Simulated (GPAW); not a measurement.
Converging the plane-wave cutoff: CsBr (P4mm, 2 atoms in the cell)

```
CELL_PARAMETERS angstrom
      4.26855     0.00000     0.00000
      0.00000     4.26855     0.00000
      0.00000     0.00000     4.26855
ATOMIC_POSITIONS crystal
  Cs 0.00000 0.00000 0.01171
  Br 0.50000 0.50000 0.50000
```

Method of the run: PBE, GPAW PAW datasets PBE (gpaw-data 1.0.1) (plane waves; GPAW).

Base settings: mode = pw; ecut = 600 eV; xc = PBE; kpts = 2 2 2; mesh shift (steps) = 0 0 0; occupations.name = fermi-dirac; occupations.width = 0.02 eV; nbands = -6; convergence.forces = 0.001 eV/Å; convergence.bands = -4.

The second cell is the first with its lattice scaled by 0.98.

The mesh stays at the base's, so the ladder's end is converged at best in this setting alone.

Only quantities that move along the ladder and can be compared are tabulated; the gap is left out on so coarse a mesh.

The count of work is k-points × plane waves × bands × iterations; it is no time. 

The starting cell has typed, rounded lattice constants, without a prior relaxation at this level. Its lattice was rescaled by up to half a per cent. One atom was moved a little off its site on purpose. The mesh is very coarse (it stands for a supercell whose shortest vector is 9 Å): a converged loop gives no converged values here.

```csv
ecut,free energy less the last step's (meV/atom),energy of the compressed cell less the first (meV/atom),pressure (GPa),count of work / last
210 eV,36.36,44.72,1.90,0.057
240 eV,20.68,42.30,1.98,0.071
270 eV,11.41,42.40,2.11,0.082
300 eV,7.20,42.52,2.19,0.095
330 eV,5.43,42.62,2.23,0.11
360 eV,4.69,42.84,2.24,0.13
420 eV,3.61,42.61,2.24,0.18
480 eV,2.70,42.65,2.24,0.22
540 eV,2.06,42.61,2.25,0.25
600 eV,1.68,42.62,2.25,0.29
660 eV,1.40,42.59,2.25,0.35
720 eV,1.01,42.66,2.25,0.38
810 eV,0.53,42.63,2.25,0.45
900 eV,0.20,42.65,2.25,0.49
1050 eV,0.02,42.64,2.25,0.62
1200 eV,-0.01,42.64,2.26,0.76
1440 eV,0.00,42.64,2.26,1.0
```

Coarsest ecut that holds the energy of the compressed cell less the first within 1 meV/atom of the last step, with all finer ones: 240 eV, at 0.071 of the last step's count of work; the step before is off by 2.1 meV/atom.

Coarsest ecut that holds the pressure within 0.2 GPa of the last step, with all finer ones: 270 eV, at 0.082 of the last step's count of work; the step before is off by 0.28 GPa.

The energy difference between the two cells stays within 1 meV/atom of the last step's from 240 eV on, the total only from 810 eV on: much of the error is common to both cells and cancels.
